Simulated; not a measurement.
A run for the program: R-CCSD(T)/aug-cc-pV(D+d)Z on PH3 (SMILES P) with ghost functions, monomers drawn apart or pushed together. Files ending in .json are basis or fitting sets from the Basis Set Exchange.

Input for the program:
```yaml
crystal:
  periodic: [false, false, false]
  atoms:
    - {symbol: P, position_ang: [-0.34391695, -0.01234497, -0.17922877]}
    - {symbol: H, position_ang: [0.09115328, -1.31062611, 0.18881513]}
    - {symbol: H, position_ang: [-0.02942802, -0.19998314, -1.55006455]}
    - {symbol: H, position_ang: [0.90720725, 0.58561092, 0.11644381]}
basis:
  gaussian:
    orbitals: aug-cc-pV_D+d_Z.json
    ghost_atoms:
      - {symbol: C, position_ang: [0.38180604, 1.30253408, 6.09547291]}
      - {symbol: C, position_ang: [0.65191428, -0.19962918, 6.11730144]}
      - {symbol: C, position_ang: [-0.62827299, -1.02808532, 6.18595399]}
      - {symbol: H, position_ang: [1.30855456, 1.87658174, 6.03629942]}
      - {symbol: H, position_ang: [-0.23743096, 1.57668995, 5.23812473]}
      - {symbol: H, position_ang: [-0.14864868, 1.61723019, 6.99758744]}
      - {symbol: H, position_ang: [1.29062530, -0.44327339, 6.97143991]}
      - {symbol: H, position_ang: [1.22166827, -0.48113479, 5.22670164]}
      - {symbol: H, position_ang: [-0.41427261, -2.09863375, 6.19083999]}
      - {symbol: H, position_ang: [-1.19510701, -0.79694518, 7.09121589]}
      - {symbol: H, position_ang: [-1.27587584, -0.81978422, 5.33103675]}
magnetization: {spin_polarized: false}
correlation: {method: ccsd_t, electrons: outside_noble_gas}
scf: {lower_state_search: off}
```

It printed:

```
Functional definition: HF
[...]
these checks for a lower state are left out or cut short: stability, starts, cluster_reference, orbital_swaps, neighbouring_geometries, increment
integrals: 0.80 GiB planned
1619 factors; integrals over basis functions are off by at most 1.1e-3 eV
mean field: 0.50 GiB planned
mean field evaluation 1: about -9318.6964 eV, gradient 9.6e0 eV
mean field evaluation 2: about -9318.6966 eV, gradient 9.6e0 eV
mean field evaluation 4: about -9319.2804 eV, gradient 9.3e-1 eV
mean field evaluation 8: about -9319.2879 eV, gradient 2.9e-4 eV
mean field -9319.28786425 eV, -342.4775121710 hartree, gradient 4.0e-7 eV, S^2 0.000000; 0 other end points of the search recorded, 0 dependent functions left out
5 core orbitals not correlated
reference -9319.28786425 eV, -342.4775121710 hartree; 4, 4 occupied and 191, 191 virtual orbitals, 1619 factors
second order -3.86891589 eV of doubles, -0.00000000 eV of singles
coupled cluster: 1.14 GiB planned
cycle   1  -4.46634163 eV  change   -6.0e-1 eV  update   5.8e-2
cycle   2  -4.67565485 eV  change   -2.1e-1 eV  update   2.0e-2
cycle   3  -4.68514008 eV  change   -9.5e-3 eV  update   5.1e-3
cycle   4  -4.68387135 eV  change    1.3e-3 eV  update   1.6e-3
cycle   5  -4.68349417 eV  change    3.8e-4 eV  update   4.8e-4
cycle   6  -4.68344639 eV  change    4.8e-5 eV  update   1.4e-4
cycle   7  -4.68346039 eV  change   -1.4e-5 eV  update   4.7e-5
cycle   8  -4.68346613 eV  change   -5.7e-6 eV  update   1.6e-5
cycle   9  -4.68346456 eV  change    1.6e-6 eV  update   6.1e-6
perturbative correction -0.13038875 eV, -0.0047916980 hartree
Total energy: -9324.10171755 eV, -342.6544180168 hartree
Checks for a lower state left out: stability, starts, cluster_reference, orbital_swaps, neighbouring_geometries, increment
```

The run converged.

Cost: around 4 core-minutes (rough).
